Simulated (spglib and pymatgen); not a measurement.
**Ho6Zn23: a form to analyse**

```cif
data_Ho24Zn92
_chemical_formula_sum 'Ho24 Zn92'
_space_group_name_H-M_alt 'Fm-3m'
_space_group_IT_number 225
_space_group_name_Hall '-F 4 2 3'
_cell_length_a 12.51404
_cell_length_b 12.51404
_cell_length_c 12.51404
_cell_angle_alpha 90.000
_cell_angle_beta 90.000
_cell_angle_gamma 90.000
loop_
_atom_site_label
_atom_site_type_symbol
_atom_site_symmetry_multiplicity
_atom_site_Wyckoff_symbol
_atom_site_fract_x
_atom_site_fract_y
_atom_site_fract_z
_atom_site_occupancy
Ho1 Ho 24 e 0.00000 0.00000 0.29277 1
Zn1 Zn 4 a 0.00000 0.00000 0.00000 1
Zn2 Zn 24 d 0.00000 0.25000 0.25000 1
Zn3 Zn 32 f 0.12313 0.12313 0.12313 1
Zn4 Zn 32 f 0.32797 0.32797 0.32797 1
```

Problem. Which lines does a powder of this crystal give with Cu Kα radiation (λ = 1.54184 Å)?

Solution. Simulated powder pattern, Cu Kα, λ = 1.54184 Å (kinematic, ideal powder, no thermal factors, no anomalous dispersion; the 30 strongest lines at most, above 1 %, up to 2θ = 90°):

```json
[
 {"2θ (°)": "20.07", "d (Å)": "4.424", "I/Imax (%)": "3.0", "hkl": "(220)"},
 {"2θ (°)": "24.64", "d (Å)": "3.612", "I/Imax (%)": "15", "hkl": "(222)"},
 {"2θ (°)": "28.53", "d (Å)": "3.129", "I/Imax (%)": "11", "hkl": "(400)"},
 {"2θ (°)": "31.15", "d (Å)": "2.871", "I/Imax (%)": "19", "hkl": "(331)"},
 {"2θ (°)": "31.98", "d (Å)": "2.798", "I/Imax (%)": "6.8", "hkl": "(420)"},
 {"2θ (°)": "35.13", "d (Å)": "2.554", "I/Imax (%)": "28", "hkl": "(422)"},
 {"2θ (°)": "37.34", "d (Å)": "2.408", "I/Imax (%)": "78", "hkl": "(511)+(333)"},
 {"2θ (°)": "40.79", "d (Å)": "2.212", "I/Imax (%)": "100", "hkl": "(440)"},
 {"2θ (°)": "42.75", "d (Å)": "2.115", "I/Imax (%)": "8.4", "hkl": "(531)"},
 {"2θ (°)": "43.39", "d (Å)": "2.086", "I/Imax (%)": "17", "hkl": "(600)+(442)"},
 {"2θ (°)": "45.86", "d (Å)": "1.979", "I/Imax (%)": "4.6", "hkl": "(620)"},
 {"2θ (°)": "47.65", "d (Å)": "1.908", "I/Imax (%)": "4.3", "hkl": "(533)"},
 {"2θ (°)": "52.20", "d (Å)": "1.752", "I/Imax (%)": "13", "hkl": "(551)+(711)"},
 {"2θ (°)": "56.48", "d (Å)": "1.629", "I/Imax (%)": "12", "hkl": "(731)+(553)"},
 {"2θ (°)": "59.05", "d (Å)": "1.564", "I/Imax (%)": "6.6", "hkl": "(800)"},
 {"2θ (°)": "60.56", "d (Å)": "1.529", "I/Imax (%)": "15", "hkl": "(733)"},
 {"2θ (°)": "63.03", "d (Å)": "1.475", "I/Imax (%)": "21", "hkl": "(822)+(660)"},
 {"2θ (°)": "64.49", "d (Å)": "1.445", "I/Imax (%)": "11", "hkl": "(555)+(751)"},
 {"2θ (°)": "68.28", "d (Å)": "1.374", "I/Imax (%)": "9.1", "hkl": "(753)+(911)"},
 {"2θ (°)": "68.75", "d (Å)": "1.365", "I/Imax (%)": "5.9", "hkl": "(842)"},
 {"2θ (°)": "71.98", "d (Å)": "1.312", "I/Imax (%)": "4.7", "hkl": "(931)"},
 {"2θ (°)": "74.26", "d (Å)": "1.277", "I/Imax (%)": "13", "hkl": "(844)"},
 {"2θ (°)": "75.61", "d (Å)": "1.258", "I/Imax (%)": "17", "hkl": "(933)+(771)"},
 {"2θ (°)": "76.06", "d (Å)": "1.251", "I/Imax (%)": "2.8", "hkl": "(10 0 0)+(860)"},
 {"2θ (°)": "77.84", "d (Å)": "1.227", "I/Imax (%)": "2.9", "hkl": "(862)+(10 2 0)"},
 {"2θ (°)": "79.17", "d (Å)": "1.210", "I/Imax (%)": "13", "hkl": "(951)+(773)"},
 {"2θ (°)": "79.62", "d (Å)": "1.204", "I/Imax (%)": "3.3", "hkl": "(666)+(10 2 2)"},
 {"2θ (°)": "83.13", "d (Å)": "1.162", "I/Imax (%)": "4.1", "hkl": "(10 4 0)+(864)"},
 {"2θ (°)": "88.37", "d (Å)": "1.106", "I/Imax (%)": "5.2", "hkl": "(880)"},
 {"2θ (°)": "89.67", "d (Å)": "1.093", "I/Imax (%)": "7.8", "hkl": "(11 3 1)+(971)"}
]
```

Structure: Materials Project mp-1192847, relaxed with DFT. Analysis: spglib and pymatgen, 0.01 Å.
